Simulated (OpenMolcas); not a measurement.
System: Co(SH)(k2OAc)(NH3)2, isolated, at a loosely converged GFN2-xTB geometry, the same for all spins.

```xyz
18

Co     0.0000     0.0000     0.0000
S      1.7070     1.3815    -0.4468
H      2.2141     1.3189     0.7764
C     -1.7182     0.8449     3.4829
C     -1.0564     0.4698     2.1770
O     -1.6121     0.7689     1.0879
O      0.0327    -0.1474     2.1798
H     -0.9676     1.1986     4.1840
H     -2.4712     1.6080     3.3101
H     -2.1912    -0.0408     3.9028
N      0.7952    -2.0315    -0.0838
H      0.4336    -2.7182    -0.7347
H      0.6653    -2.3760     0.8633
H      1.7940    -1.9383    -0.2405
N     -1.0374     0.1869    -1.9463
H     -1.8215     0.7847    -1.7041
H     -1.3953    -0.6300    -2.4260
H     -0.4378     0.7009    -2.5830
```

Lowest spin-free states from state-averaged CASSCF(7,5) on the 3d orbitals, ANO-RCC-VDZP on Co, S, O, N and ANO-RCC-VDZ on H, C, scalar-relativistic DKH2, RICD integrals (OpenMolcas 26.06):

```tsv
state	orbital degeneracy	energy (cm⁻¹)
quartet (non-degenerate)	1	0.0
quartet (non-degenerate)	1	1990
quartet (non-degenerate)	1	2320
quartet (non-degenerate)	1	3020
quartet (non-degenerate)	1	4000
quartet (non-degenerate)	1	7830
```

Q: What ligand-field and repulsion parameters go with these states?

A: 
- B (Racah) = 1184 cm⁻¹
- C (Racah) = 4391 cm⁻¹
- One-electron ligand-field levels = 0, 645, 2880, 4000, 6630 cm⁻¹

The parameters are least-squares fits to the active-space integrals of the highest spin's orbitals (rms remainder 408 cm⁻¹), not to the state energies.

Ligand-to-metal charge-transfer configurations lie outside the minimal active space. All energies are vertical, at one fixed geometry that need not be a minimum. CASSCF on this space leaves out dynamic correlation. The species was generated by rule and need not be a known compound.
